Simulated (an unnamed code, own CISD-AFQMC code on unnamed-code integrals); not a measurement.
H2AlBCl, SMILES `[AlH2][B-]Cl` (triplet; the order of the spin states depends on the level) (charge -1, multiplicity 3). This triplet lies 0.08 eV above the relaxed singlet at the level frozen-core CCSD(T)/aug-cc-pVTZ // B3LYP-D3(BJ)/def2-TZVPD (unnamed code); other levels give the other order.

Cartesian coordinates (Å):
SMILES: [AlH2][B-]Cl
```xyz
5

Al    -0.7421    -0.1009    -0.0230
B      1.2266    -0.4005     0.3455
Cl     2.7751     0.4808     0.0222
H     -1.8477    -1.1759     0.4530
H     -1.4291     1.1591    -0.7862
```
Charge -1, spin multiplicity 3.

Frozen-core energies in aug-cc-pVDZ from the unnamed code at a geometry from B3LYP-D3(BJ)/def2-TZVPD; the HF reference has <S^2> = 2.02 and the T1 diagnostic is 0.019.

| level | energy (Ha) | difference from CCSDT(Q) (mHa) |
|---|---|---|
| HF | -727.25416 | 345.50 |
| MP2 | -727.54441 | 55.24 |
| CCSD | -727.58609 | 13.57 |
| CCSD(T) | -727.59730 | 2.36 |
| CCSDT | -727.59887 | 0.78 |
| phaseless AFQMC, CISD trial (own CISD-AFQMC code on the unnamed code integrals; ±0.40 mHa) | -727.59872 | 0.94 |
| CCSDT(Q) | -727.59966 | 0.00 |
